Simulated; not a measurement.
Input and output of a self-consistent single point for AlReW2O8 (P1, 12 atoms in the cell) (unnamed code)

Method of the run: PBEsol, default PAW files made with PBE (plane waves; the unnamed code).

Input:

Input for the unnamed code:
```yaml
crystal:
  lattice:
    - [5.032930, 0.000000, 0.000000]
    - [-0.076226, 5.645255, 0.000000]
    - [-2.034762, -2.637782, 5.024575]
  atoms:
    - { symbol: Al, position_ang: [0.940341, -1.147235, 4.689335] }
    - { symbol: Re, position_ang: [-1.772064, 2.021526, 4.507345], spin: 1.0 }
    - { symbol: W, position_ang: [0.479122, 2.348087, 1.959584], spin: 1.0 }
    - { symbol: W, position_ang: [3.020248, 4.365722, 2.047615], spin: 1.0 }
    - { symbol: O, position_ang: [1.405455, 1.425680, 0.606114] }
    - { symbol: O, position_ang: [-0.325992, 1.283992, 3.348528] }
    - { symbol: O, position_ang: [1.307582, 4.078472, 1.048880] }
    - { symbol: O, position_ang: [-0.225639, 3.952430, 3.119407] }
    - { symbol: O, position_ang: [3.778476, -0.050904, 0.520646] }
    - { symbol: O, position_ang: [2.232182, -0.459043, 3.471881] }
    - { symbol: O, position_ang: [2.238217, 2.626694, 2.945104] }
    - { symbol: O, position_ang: [3.782990, 2.754267, 0.897791] }
basis:
  ecutwfc: 420.0
kpoints:
  mp_grid: { grid: [5, 4, 4] }
hamiltonian:
  xc: pbesol
  pseudopotentials: { kind: paw }
magnetization:
  spin_polarized: true
scf:
  occupations: { method: fermi_dirac, width: 0.1 }
output:
  forces: true
  eigenvalues: true
  stress: true
```

The program printed (abridged):

```
WARN dft: RAYON_NUM_THREADS=1 ignored (pool sized by the plan → 1); use --threads N
Pseudopotentials: kind: paw
Pseudopotential: Al, paw, valence charge 3
Pseudopotential: Re, paw, valence charge 15
Pseudopotential: W, paw, valence charge 14
Pseudopotential: O, paw, valence charge 6
Crystal: 12 atoms, lattice volume = 142.759 Å³
Basis set: ecut = 420 eV, 2803 PW (Γ), exchange–correlation on 72×80×90 points (8 copies of the dense FFT grid, shifted against one another)
Bands: 61, of which v1, the nominal top of the filled ones, is band 47 counted from 1 (46 counted from 0)
Symmetry: 1 space group operations
Space group: P1 (ITA 1), of the structure as read, at distance tolerance 5.2e-5 Å
Magnetic group: BNS 1.1 (UNI 1), of the structure as read, at distance tolerance 5.2e-5 Å
k-points: 42 of 80 (time reversal used)
PAW frozen core: Al, regenerated for the run's functional, and the local potential with it
PAW frozen core: Re, regenerated for the run's functional, and the local potential with it
PAW frozen core: W, regenerated for the run's functional, and the local potential with it
PAW frozen core: O, regenerated for the run's functional, and the local potential with it
Initial density: superposition of atomic densities (chi_scale 0.1, normalization cell, long waves kept (reshape's long-wave potential 0.06 eV rms))
Starting moments: Σ|m| = 3 μB on 3 of 12 sites
Initial wavefunctions: pseudopotential atomic-orbital guess
Eigensolver: davidson
Functional: x = pbesol(κ = 0.804, μ = 0.12345679012345678), c = pbesol(β = 0.046)
SCF iter   1: F=—  HF=-36263.046884 eV  |F-HF|=—  |Δ(HF+E_count)|=         —  Δρ=6.30e-2 (↑6.30e-2 ↓3.35e-2)  dr2=2.15e1  dr2_m=6.69e-1  M=2.060 μB ∫|m|=2.149 μB  β_m=0.30  ethr=3.10e-3  ⟨swp⟩=5.8  Hψ=18729  notcnv=0  defer=21
Mixer restart at iter 1: flushing history
all-band conjugate gradients solve this SCF's bands
preconditioner: auto → Kerker (q_TF=auto, 2.545 Å⁻¹)
spin=Collinear: Kerker preconditioning applied to the charge; magnetization (m = ρ↑ − ρ↓) channel mixes plain (no charge-response kernel on spin).
SCF iter   2: F=—  HF=-36262.481448 eV  |F-HF|=—  |Δ(HF+E_count)|=   5.65e-1  Δρ=4.44e-2 (↑4.44e-2 ↓2.25e-2)  dr2=1.08e1  dr2_m=4.00e-1  M=2.106 μB ∫|m|=2.283 μB  β_m=0.60  ethr=3.10e-3  ⟨swp⟩=3.0  Hψ=10715  notcnv=0  defer=121
   [... lines left out ...]
SCF iter  15: F=—  HF=-36261.311110 eV  |F-HF|=—  |Δ(HF+E_count)|=   1.90e-7  Δρ=1.48e-5 (↑5.25e-6 ↓1.48e-5)  dr2=8.13e-7  dr2_m=5.65e-8  M=2.032 μB ∫|m|=4.239 μB  β_m=0.91  ethr=2.58e-9  ⟨swp⟩=2.0  Hψ=7176  notcnv=0  defer=123
SCF iter  16: F=—  HF=-36261.311110 eV  |F-HF|=—  |Δ(HF+E_count)|=   1.81e-7  Δρ=5.99e-6 (↑4.79e-6 ↓5.99e-6)  dr2=1.75e-7  dr2_m=9.03e-9  M=2.032 μB ∫|m|=4.239 μB  β_m=0.90  ethr=8.65e-10  ⟨swp⟩=2.1  Hψ=7461  notcnv=0  defer=123
SCF iter  17: F=—  HF=-36261.311110 eV  |F-HF|=—  |Δ(HF+E_count)|=   2.06e-8  Δρ=4.14e-6 (↑2.71e-6 ↓4.14e-6)  dr2=6.75e-8  dr2_m=2.56e-9  M=2.032 μB ∫|m|=4.239 μB  β_m=0.84  ethr=1.86e-10  ⟨swp⟩=2.0  Hψ=7629  notcnv=0  defer=123
SCF iter  18: F=-36261.311110 eV  HF=-36261.311110 eV  |F-HF|=1.19e-8  |Δ(HF+E_count)|=   5.65e-9  Δρ=1.73e-6 (↑1.20e-6 ↓1.73e-6)  dr2=1.66e-8  dr2_m=4.01e-10  M=2.032 μB ∫|m|=4.239 μB  ethr=7.18e-11  ⟨swp⟩=9.8  Hψ=16297  notcnv=0
SCF 1 converged in 18 iterations: F = -36261.311110 eV  dr2 = 1.66e-8
WARN: the starting moments were not kept: 2 of 3 ended reversed and 1 kept their direction, counting a site from 0.1 μB …
SCF converged after 18 iterations
Magnetization: 2.0322 μB (48.0161 up, 45.9839 down)
Absolute magnetization: 4.2492 μB (∫|ρ↑−ρ↓|, with the PAW one-centre terms)
Spin contamination: 1.1608 ħ² per cell (⟨S²⟩ above its minimum at these occupations)
Per-site moments (μB) at R_I (Å): [(-0.0034910200368139122, 0.7554664606455386), (1.4200075126917506, 0.8096605048330858), (-0.13811048648155963, 0.7762027463099184), (-0.3115690812515453, 0.7660446130316394), (0.027641251536581868, [...]
Free energy (F): -36261.311110 eV
Harris-Foulkes:  -36261.311110 eV  (|F-HF|=1.19e-8)
Internal energy: -36261.162041 eV  (E = F + TS)
E sigma→0 (E₀):  -36261.236575 eV
Entropy (-TS):   -0.149069 eV (-12.422 meV/atom)
Fermi energy:    11.487696 eV
--- Per-component energies (eV) ---
  E_band       = -728.459649
  E_kinetic    = 2841.944877
  E_local      = -6483.548511  (includes V_loc(G=0)·N_el)
  E_nonlocal   = 453.636776
  E_hartree    = 2343.772675
  E_xc         = -1541.139248
  E_vxc        = -1541.862401  (∫ρ·V_xc dr)
  E_paw        = -27074.739977  (= ΣΔE_a)
  E_vpaw       = -686.195699  (= ΣTr[D̂ρ^β])
  E_aug_tail   = 0.019385  (compensation charges beyond the density's cutoff)
  E_ewald      = -6802.086305
  E_core_change = 0.978288  (= ΣΔE_core)
  E_smearing   = -0.149069  (= −TS)
  E_closure    = 0.000000  (closes the sum)
   [... lines left out ...]
--- Stress (GPa, compression-positive) ---
      -15.656910       0.982023       1.027436
        0.982021     -10.181148       1.109938
        1.027436       1.109933     -16.138281
  P = ⅓ Tr σ = -13.9921 GPa (-139.921 kbar)
  The stress holds the Pulay correction. Without it, at fixed plane waves, as pw.x and ABINIT print it: P = -14.7389 GPa
--- Band table (eV; the first three rows and the last of 84) ---
  k-point 0 ↑: bands = ["-69.9783", "-64.8292", "-64.6211", "-32.1708", "-32.0808", "-31.9201", "-29.2156", "-29.1263", "-29.0132", "-28.9091", "-28.6814", "-28.5745", "-9.6634", "-8.4695", "-8.3379", "-8.0495", "-7.9108", "-7.7087", "-7.6770", [...]
  k-point 1 ↑: bands = ["-69.9783", "-64.8293", "-64.6211", "-32.1707", "-32.0807", "-31.9202", "-29.2156", "-29.1267", "-29.0132", "-28.9090", "-28.6816", "-28.5746", "-9.4664", "-8.5941", "-8.2514", "-8.1006", "-7.9018", "-7.8363", "-7.6830", [...]
  k-point 2 ↑: bands = ["-69.9783", "-64.8293", "-64.6211", "-32.1706", "-32.0805", "-31.9202", "-29.2156", "-29.1270", "-29.0131", "-28.9090", "-28.6818", "-28.5746", "-9.1033", "-8.7814", "-8.4637", "-8.0282", "-7.9025", "-7.8562", "-7.6408", [...]
  k-point 41 ↓: bands = ["-68.7917", "-64.9632", "-64.9312", "-30.8066", "-30.6967", "-30.0460", "-29.3569", "-29.2736", "-29.2487", "-29.2038", "-29.1188", "-29.0741", "-9.0871", "-8.4551", "-8.2505", "-8.0610", "-7.9878", "-7.8172", "-7.7152", [...]
```

The run converged in 18 iterations.

The starting cell comes from a database of computed structures (which also holds hypothetical and non-ambient phases and stackings), without a prior relaxation at this level. Spin-orbit coupling is off. The magnetic order is the one reached from the typed start; others were not searched systematically. The program warned that a starting moment was not kept. With a pressure of about -14 GPa the cell is away from its equilibrium volume at this level. Forces in this geometry exceed 1 eV/Å. The unnamed code's pressure includes its estimate of the finite-basis (Pulay) stress. Without the estimate this run gives -14.74 GPa.

Cost on one core of a shared machine: roughly 3 min.
